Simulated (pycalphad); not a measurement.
**Effect of Cu content in Al-Cu-Li**

All values are pycalphad results on the COST 507 light-alloy database (1999) (1 atm), not direct measurements. These are 1990s assessments: newer ones move some temperatures and phases. Amounts are mole fractions of atoms. Kinetics are ignored, which matters at the lower temperatures.

```tsv
alloy	liquidus (K)	first solid	solidus (K)	phases at 460 K
Al-0.2639Cu-4.228Li (wt.%)	914	FCC_A1	859	FCC_A1 0.72, ALLI 0.27, ALCULI_T2 0.01
Al-0.5008Cu-4.223Li (wt.%)	914	FCC_A1	847	FCC_A1 0.71, ALLI 0.27, ALCULI_T2 0.02
Al-0.7632Cu-4.216Li (wt.%)	913	FCC_A1	839	FCC_A1 0.71, ALLI 0.26, ALCULI_T2 0.03
Al-1.025Cu-4.21Li (wt.%)	913	FCC_A1	839	FCC_A1 0.71, ALLI 0.26, ALCULI_T2 0.04
Al-1.52Cu-4.198Li (wt.%)	911	FCC_A1	839	FCC_A1 0.70, ALLI 0.25, ALCULI_T2 0.05
Al-3.038Cu-4.161Li (wt.%)	907	FCC_A1	839	FCC_A1 0.68, ALLI 0.21, ALCULI_T2 0.11
```

Database names, with the compositions (at.%) that they take in these runs: ALLI: Al 53 Li 46; ALCULI_T2: Al 57 Li 32 Cu 11. FCC_A1 is fcc.
